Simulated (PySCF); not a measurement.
Ligands exchanged one at a time, Al H-SiH3. All species are isolated molecules in the gas phase. Strings in code marks are SMILES.

The numbers are results of B3LYP-D3(BJ)/def2-TZVP in PySCF, not measurements. All candidates: neutral, multiplicity 1. B3LYP has the VWN-RPA correlation part, as in Gaussian. Excitations are Tamm–Dancoff values on a coarser integration grid. The basis has no diffuse functions, so Rydberg states are missing or too high.

| Property | Result |
|---|---|
| S1 excitation (TDA) | 4.12 eV |
| LUMO | -2.30 eV |
| T1 excitation (TDA) | 3.49 eV |

### Question
Say which member has these values.
A. `[SiH3][Al]([SiH3])[SiH3]`
B. `[SiH3][AlH][SiH3]`
C. `[AlH2][SiH3]`

### Answer
C, `[AlH2][SiH3]`. The others give `[SiH3][Al]([SiH3])[SiH3]`: 3.37 eV, -2.78 eV, 2.86 eV; `[SiH3][AlH][SiH3]`: 3.54 eV, -2.58 eV, 2.97 eV
